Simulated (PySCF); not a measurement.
Gas-phase reaction: 2 AlCH3 + 3 H = 2 AlH3 + C2H3 (vinyl)

Energies from PySCF, thermal terms from the rigid-rotor harmonic-oscillator model, ideal gas at 1 bar. † marks an energy on the PBE0/def2-TZVP geometry and frequencies; other levels use their own. 6-31G* has spherical d functions here. Open shells (unrestricted): H (multiplicity 2), C2H3 (vinyl) (multiplicity 2); the rest are closed-shell singlets. B3LYP is the form with VWN-RPA correlation. AlCH3, AlH3: computed as isolated molecules; such fragments, hydroxides, amides, oligomers or adducts are transient or little studied in the gas.

```csv
level,"ΔH°(298 K), kJ"
B3LYP/6-31G*,[?]
B3LYP/def2-TZVP†,-481
BLYP/def2-TZVP†,[?]
M06-2X/def2-TZVP†,-413
PBE/def2-SVP,[?]
PBE/def2-TZVP†,-421
PBE0/def2-SVP†,-430
r2SCAN/def2-TZVP†,[?]
LDA/def2-TZVP†,-447
ωB97M-V/def2-TZVP†,-447
ωB97X-V/def2-TZVP†,-474
```

What belongs in the gaps?


- B3LYP/6-31G*, ΔH°(298 K), kJ: -471
- BLYP/def2-TZVP†, ΔH°(298 K), kJ: -471
- PBE/def2-SVP, ΔH°(298 K), kJ: -424
- r2SCAN/def2-TZVP†, ΔH°(298 K), kJ: -482
